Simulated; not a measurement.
# Structural relaxation of ThTl (Pbcm) (96 atoms)

Wanted: the relaxed structure of ThTl (Pbcm) (96 atoms) and its electronic structure.

Method: Kohn-Sham DFT, RPBE, PAW (set soft_2), plane waves.

This is a report of a sequence of runs, with most program output left out.

## 1. The structure

The cell holds 96 atoms: 48 Th and 48 Tl. Its edges and angles: a = 10.770 Å, b = 19.864 Å, c = 13.108 Å, α = 90.0°, β = 90.0°, γ = 90.0°. It derives from ThTl (Pbcm), repeated 1×2×2. ThTl, space group Pbcm, structure from the Crystallography Open Database, 1 x 2 x 2 conventional cells; every coordinate displaced by a Gaussian of 0.01 Å.

What the set-up can't give: Spin–orbit coupling is left out, which matters for the levels of the heavy elements.

## 2. Single point at the start

A single point comes first, to see the forces before anything moves.

input.yaml reads:

```yaml
crystal:
  lattice:
    - [10.77, 0.0, 0.0]
    - [0.0, 19.864, 0.0]
    - [0.0, 0.0, 13.108]
  atoms:
    - { symbol: Th, position: [0.88686, 0.23104, 0.12403] }
    - { symbol: Th, position: [0.11392, 0.26875, 0.37485] }
    - { symbol: Th, position: [0.11222, 0.48111, 0.12527] }
    - { symbol: Th, position: [0.88534, 0.01828, 0.3746] }
    - { symbol: Th, position: [0.31074, 0.18503, 0.12444] }
    - { symbol: Th, position: [0.68772, 0.31466, 0.37522] }
    - { symbol: Th, position: [0.6879, 0.43551, 0.12481] }
    - { symbol: Th, position: [0.31214, 0.06493, 0.37493] }
    - { symbol: Th, position: [0.61219, 0.12541, 0.99932] }
    - { symbol: Th, position: [0.39004, 0.37533, 0.2505] }
    - { symbol: Th, position: [0.38918, 0.37437, 0.00096] }
    - { symbol: Th, position: [0.60966, 0.1251, 0.25003] }
    - { symbol: Tl, position: [0.85291, 0.06581, 0.12437] }
    - { symbol: Tl, position: [0.14821, 0.43511, 0.37542] }
    - { symbol: Tl, position: [0.14767, 0.31624, 0.12593] }
    - { symbol: Tl, position: [0.85224, 0.1846, 0.37457] }
    - { symbol: Tl, position: [0.07487, 0.12428, 0.0001] }
    - { symbol: Tl, position: [0.92531, 0.37526, 0.25031] }
    - { symbol: Tl, position: [0.9258, 0.37403, 0.00109] }
    - { symbol: Tl, position: [0.07445, 0.12505, 0.24903] }
    - { symbol: Tl, position: [0.40722, 0.02137, 0.12466] }
    - { symbol: Tl, position: [0.59204, 0.47913, 0.37566] }
    - { symbol: Tl, position: [0.59074, 0.27179, 0.12516] }
    - { symbol: Tl, position: [0.40837, 0.22826, 0.37489] }
    - { symbol: Th, position: [0.88644, 0.2319, 0.62599] }
    - { symbol: Th, position: [0.11224, 0.26899, 0.87358] }
    - { symbol: Th, position: [0.11383, 0.48146, 0.62597] }
    - { symbol: Th, position: [0.88844, 0.0188, 0.8752] }
    - { symbol: Th, position: [0.31152, 0.1848, 0.62549] }
    - { symbol: Th, position: [0.68664, 0.31423, 0.87549] }
    - { symbol: Th, position: [0.68904, 0.43606, 0.625] }
    - { symbol: Th, position: [0.3118, 0.06474, 0.87637] }
    - { symbol: Th, position: [0.61066, 0.12517, 0.50101] }
    - { symbol: Th, position: [0.3891, 0.3741, 0.74987] }
    - { symbol: Th, position: [0.38932, 0.37573, 0.49874] }
    - { symbol: Th, position: [0.60969, 0.12413, 0.7503] }
    - { symbol: Tl, position: [0.85225, 0.06532, 0.62492] }
    - { symbol: Tl, position: [0.14636, 0.43428, 0.87526] }
    - { symbol: Tl, position: [0.14621, 0.3143, 0.62683] }
    - { symbol: Tl, position: [0.85331, 0.18394, 0.87446] }
    - { symbol: Tl, position: [0.0746, 0.12559, 0.50037] }
    - { symbol: Tl, position: [0.9271, 0.3753, 0.74957] }
    - { symbol: Tl, position: [0.92722, 0.37476, 0.49933] }
    - { symbol: Tl, position: [0.07247, 0.12425, 0.75038] }
    - { symbol: Tl, position: [0.40892, 0.02064, 0.62483] }
    - { symbol: Tl, position: [0.59126, 0.47846, 0.87471] }
    - { symbol: Tl, position: [0.59085, 0.27204, 0.62477] }
    - { symbol: Tl, position: [0.40967, 0.22853, 0.87546] }
    - { symbol: Th, position: [0.88617, 0.7314, 0.1241] }
    - { symbol: Th, position: [0.11176, 0.76842, 0.3744] }
    - { symbol: Th, position: [0.1132, 0.98201, 0.12564] }
    - { symbol: Th, position: [0.88675, 0.51822, 0.37458] }
    - { symbol: Th, position: [0.31217, 0.68488, 0.12628] }
    - { symbol: Th, position: [0.68748, 0.8143, 0.37607] }
    - { symbol: Th, position: [0.68839, 0.9352, 0.12495] }
    - { symbol: Th, position: [0.31352, 0.56492, 0.37608] }
    - { symbol: Th, position: [0.61004, 0.62485, 0.99977] }
    - { symbol: Th, position: [0.39075, 0.87525, 0.24919] }
    - { symbol: Th, position: [0.39076, 0.8756, 0.99953] }
    - { symbol: Th, position: [0.61153, 0.62576, 0.24879] }
    - { symbol: Tl, position: [0.85254, 0.56523, 0.12619] }
    - { symbol: Tl, position: [0.14564, 0.93465, 0.37582] }
    - { symbol: Tl, position: [0.14656, 0.81477, 0.12437] }
    - { symbol: Tl, position: [0.85364, 0.68326, 0.375] }
    - { symbol: Tl, position: [0.07273, 0.62495, 0.00071] }
    - { symbol: Tl, position: [0.92721, 0.8744, 0.25057] }
    - { symbol: Tl, position: [0.92542, 0.87516, 0.00092] }
    - { symbol: Tl, position: [0.07337, 0.62479, 0.25012] }
    - { symbol: Tl, position: [0.4099, 0.52129, 0.12496] }
    - { symbol: Tl, position: [0.58898, 0.97914, 0.37528] }
    - { symbol: Tl, position: [0.59098, 0.77145, 0.12605] }
    - { symbol: Tl, position: [0.40894, 0.72917, 0.3753] }
    - { symbol: Th, position: [0.88871, 0.73141, 0.62402] }
    - { symbol: Th, position: [0.11178, 0.76861, 0.87435] }
    - { symbol: Th, position: [0.11442, 0.98193, 0.62575] }
    - { symbol: Th, position: [0.88688, 0.5187, 0.87521] }
    - { symbol: Th, position: [0.31031, 0.68538, 0.62573] }
    - { symbol: Th, position: [0.68874, 0.81393, 0.87467] }
    [... 12 atom lines left out ...]
    - { symbol: Tl, position: [0.9273, 0.87533, 0.49937] }
    - { symbol: Tl, position: [0.0738, 0.62513, 0.74978] }
    - { symbol: Tl, position: [0.4088, 0.52203, 0.62417] }
    - { symbol: Tl, position: [0.591, 0.97841, 0.87588] }
    - { symbol: Tl, position: [0.59103, 0.77147, 0.62641] }
    - { symbol: Tl, position: [0.40969, 0.72814, 0.87592] }
kpoints:
  mp_grid: { grid: [2, 1, 2] }
hamiltonian:
  xc: rpbe
scf:
  occupations: { method: cold, width: 0.15 }
output:
  forces: true
  stress: true
  populations: true
  dos:
    method: { smearing: { sigma: 0.1 } }
    de: 0.1
    projected: { site_lists: { Th: [Th], Tl: [Tl] } }
  eigenvalues: true
```

The run is started by

```bash
> dft run input.yaml --threads 5 --pin off --max-ram 81920MiB --backend cuda --events-out ev --progress --plain --runs-dir out
```

Elapsed: 12 s, on 1 × NVIDIA H100 80GB HBM3 with 5 threads of AMD EPYC 7R13 (Zen 3), shared host; peak memory 6.1 GiB; 32 s of CPU time.

That memory is the host's; the program planned up to 43.6 GiB on the GPU.

The run gave:

```yaml
free_energy: -1186131.9160 eV
free_energy_per_atom: -12355.5408 eV/atom
scf_cycles: 9
pressure: 4.164 GPa
r_m_s_force_component: 0.2018 eV/Å
longest_force: 0.595 eV/Å
fermi_energy: 13.95 eV
levels_partly_filled_by_over_2_per_cent: 62
spilling_of_the_projection: 0.00159
```

The r.m.s. force component of 0.20 eV/Å and the pressure of 4.2 GPa set the starting point.

Length of the force by element:

```
element  coordination  atoms  mean length of the force (eV/Å)  spread   least   most
     Th           all     48                            0.261  0.0841  0.0773  0.461
     Tl           all     48                            0.396   0.112   0.204  0.595
```

## 3. Relaxation

With the cell held, the atoms are moved downhill towards a nearby minimum.

input.yaml, the sections that differ from step 2:

```yaml
output:
  forces: true
relax:
  f_tol: 0.05
  max_steps: 200
# crystal, kpoints, hamiltonian, scf: as in step 2
```

The job ended after 20 s (1 × NVIDIA H100 80GB HBM3 with 5 threads; peak memory 2.7 GiB; 57 s of CPU time).

That memory is the host's; the program planned up to 42.9 GiB on the GPU.

The steps of the relaxation:

```
step  energy less that of the first step (eV)  largest force component (eV/Å)
   1                                   0.0000                          0.5807
   2                                  -0.4229                          0.5152
   3                                  -1.0164                          0.0504
   4                                  -1.0333                          0.0101
```

The atoms that moved most (Å):

```
atom      dx      dy      dz  length
Tl89   0.160  -0.011   0.002   0.161
Tl44   0.141   0.015  -0.004   0.142
Th77   0.136   0.036  -0.009   0.141
Tl91  -0.139  -0.006   0.009   0.140
 Th5   0.133   0.043   0.007   0.140
Tl66  -0.139   0.012  -0.006   0.139
Tl43  -0.139   0.004   0.010   0.139
Tl42  -0.138  -0.006   0.007   0.138
```

The relaxation changed the energy by -10.8 meV/atom, and atoms moved by 0.092 Å r.m.s., 0.16 Å at most.

## 4. Structure statistics after relaxation

Bonds before and after, by the cutoffs listed below:

```
 pair  bonds before  bonds after  mean before (Å)  mean after (Å)  spread before (Å)  spread after (Å)
Th-Th            16           16            3.277           3.277              0.012             0.000
Th-Tl           352          352            3.355           3.354              0.094             0.079
Tl-Tl            48           48            3.171           3.248              0.076             0.021
```

Density 12.4 g/cm³, 29.21 Å³ an atom.

Pair distribution functions g(r), in bins of 0.1 Å:

```
r (Å)  total  Th-Th  Th-Tl  Tl-Tl
 3.05   0.00   0.00   0.00   0.00
 3.15   0.79   0.00   1.59   0.00
 3.25   5.82   2.89   5.78   8.85
 3.35   5.57   0.00  11.10   0.00
 3.45   5.91   0.00  11.80   0.00
 3.55   0.00   0.00   0.00   0.00
 3.65   0.00   0.00   0.00   0.00
 3.75   1.12   4.47   0.00   0.00
 3.85   0.00   0.00   0.00   0.00
 3.95   0.98   3.92   0.00   0.00
 4.05   0.94   0.00   0.00   3.78
 4.15   2.72   7.24   0.00   3.64
 4.25   0.98   0.53   0.00   3.39
 4.35   0.70   2.80   0.00   0.00
 4.45   0.00   0.00   0.00   0.00
 4.55   0.00   0.00   0.00   0.00
 4.65   1.06   1.42   0.00   2.84
 4.75   0.34   1.36   0.00   0.00
 4.85   0.33   0.00   0.00   1.30
 4.95   0.00   0.00   0.00   0.00
 5.05   0.60   0.00   0.00   2.41
 5.15   0.58   0.00   0.59   1.16
 5.25   0.28   0.00   0.00   1.11
 5.35   0.54   1.09   0.00   1.07
 5.45   0.00   0.00   0.00   0.00
 5.55   0.51   2.03   0.00   0.00
 5.65   1.69   0.98   1.93   1.93
 5.75   2.35   0.00   4.70   0.00
 5.85   0.22   0.00   0.00   0.90
 5.95   1.97   1.77   2.62   0.87
 6.05   0.85   0.00   1.69   0.00
 6.15   1.45   2.48   1.65   0.00
 6.25   3.38   4.76   1.99   4.77
 6.35   0.96   1.53   0.00   2.32
 6.45   2.23   2.98   1.49   2.98
 6.55   1.98   2.15   1.80   2.15
 6.65   1.41   2.12   1.06   1.41
 6.75   0.68   0.00   1.35   0.00
 6.85   0.83   0.00   1.33   0.66
 6.95   0.00   0.00   0.00   0.00
 7.05   0.31   0.00   0.62   0.00
 7.15   0.61   0.00   1.21   0.00
 7.25   0.89   0.00   1.77   0.00
 7.35   1.44   0.00   2.87   0.00
```

Bonds by pair of elements; cutoffs follow the first minimum of g(r), held within bounds set by covalent radii, and pairs that aren't listed don't count as bonded (cutoffs were set anew for this text, so counts can differ from the run's own analysis):

```
pair A-B  cutoff (Å)  bonds  mean length (Å)  spread (Å)  shortest (Å)  B about A  A about B
   Th-Th        3.67     16             3.28           0          3.28      0.667      0.667
   Th-Tl        3.78    352             3.35       0.079          3.14       7.33       7.33
   Tl-Tl        3.62     48             3.25       0.021          3.23          2          2
```

How many atoms have how many bonded neighbours:

```
element  mean   7   8   9  10
     Th     8  16  16  16   0
     Tl  9.33   0   0  32  16
```

Bond length by coordination (bonds to H left out):

```
element  coordination  atoms  mean bond length (Å)
     Th             7     16                  3.34
     Th             8     16                  3.35
     Th             9     16                  3.35
     Tl             9     32                  3.35
     Tl            10     16                  3.31
```

With the cutoffs above, 67 % of Tl atoms have 9 bonded neighbours.

## 5. Single point at the relaxed geometry

One more single point at the end of the walk gives the fuller output and checks the residual forces.

input.yaml reads:

```yaml
crystal:
  lattice:
    - [10.77, 0.0, 0.0]
    - [0.0, 19.864, 0.0]
    - [0.0, 0.0, 13.108]
  atoms:
    - { symbol: Th, position: [0.88568, 0.23005, 0.12506] }
    - { symbol: Th, position: [0.11423, 0.26992, 0.37511] }
    - { symbol: Th, position: [0.11418, 0.48004, 0.12505] }
    - { symbol: Th, position: [0.88571, 0.01996, 0.37507] }
    [... 86 atom lines left out ...]
    - { symbol: Tl, position: [0.91435, 0.87501, 0.50008] }
    - { symbol: Tl, position: [0.08555, 0.62499, 0.75008] }
    - { symbol: Tl, position: [0.40472, 0.52672, 0.62504] }
    - { symbol: Tl, position: [0.59514, 0.97323, 0.87508] }
    - { symbol: Tl, position: [0.59511, 0.77672, 0.62512] }
    - { symbol: Tl, position: [0.40471, 0.72325, 0.87506] }
kpoints:
  mp_grid: { grid: [2, 1, 2] }
hamiltonian:
  xc: rpbe
scf:
  occupations: { method: cold, width: 0.15 }
output:
  forces: true
  stress: true
  populations: true
  dos:
    method: { smearing: { sigma: 0.15 } }
    de: 0.1
    projected: { site_lists: { Th: [Th], Tl: [Tl] } }
  eigenvalues: true
  write_density: true
  write_potential: true
  volumetric_format: npy
  elf: true
```

Run time: 11 s. Hardware: 1 × NVIDIA H100 80GB HBM3 with 5 threads; peak memory 6 GiB; 31 s of CPU time.

That memory is the host's; the program planned up to 43.6 GiB on the GPU.

Read from the output:

| Quantity | Value |
| --- | --- |
| free energy | -1186132.9492 eV |
| free energy per atom | -12355.5516 eV/atom |
| SCF cycles | 9 |
| pressure | 3.82 GPa |
| r.m.s. force component | 0.00357 eV/Å |
| longest force | 0.01199 eV/Å |
| Fermi energy | 13.94 eV |
| levels partly filled by over 2 per cent | 60 |
| spilling of the projection | 0.001555 |

States in the cell by windows of 1 eV, zero at the Fermi level; the larger projections on atomic orbitals stand beside the total:

```
from (eV)  to (eV)  total  Th d  Tl p  Th f  Tl s   Tl d
      -14      -13    0.0   0.0   0.0   0.0   0.0    0.0
      -13      -12    2.2   0.0   0.0   0.0   0.0    2.1
      -12      -11  464.4   3.9   0.8   0.7   0.5  455.8
      -11      -10   13.4   0.1   0.0   0.0   0.0   13.2
      -10       -9    0.1   0.0   0.0   0.0   0.0    0.0
       -9       -8    8.1   0.3   0.9   0.0   4.2    0.1
       -8       -7   14.3   1.4   2.1   0.1   7.7    0.2
       -7       -6   46.6  10.3   3.3   0.6  26.5    0.4
       -6       -5   26.8   5.7   2.1   0.7  16.3    0.4
       -5       -4    0.2   0.0   0.0   0.0   0.1    0.0
       -4       -3    8.0   2.2   3.3   0.1   0.2    0.0
       -3       -2   49.0  17.2  18.8   1.4   1.9    0.4
       -2       -1   79.5  39.2  27.6   4.6   1.7    0.6
       -1        0  108.2  61.5  27.4  12.0   1.3    0.9
        0        1   99.6  37.1  14.3  42.3   1.4    0.7
```

Between -26 and -14 eV lie 288 more states.

The stored curve holds about 1109 of the 1200 electrons; the rest, give or take the few that broadening carries across the Fermi level, lie in deeper levels below its range.

The levels nearest the highest filled one (over half full), pooled over k-points and spins:

```
level less the highest filled one (eV)  occupation
                               -0.0456        1.48
                               -0.0455        1.48
                               -0.0426        1.45
                               -0.0425        1.45
                               -0.0141        1.17
                                     0        1.02
                                0.0134       0.894
                                0.0135       0.894
                                0.0215       0.818
                                0.0216       0.818
                                0.0313        0.73
                                0.0591       0.508
```

[end of part 1 of 2]

[Logs are printed without paths, hosts, clocks, repeated set-up lines and the standing remarks that a program may print on its own settings, such as how far it seeks lower states.]

[Hosts, paths, dates, database ids (printed as entryN), source tags and the programs' standing remarks are cut or masked in the printed files.]
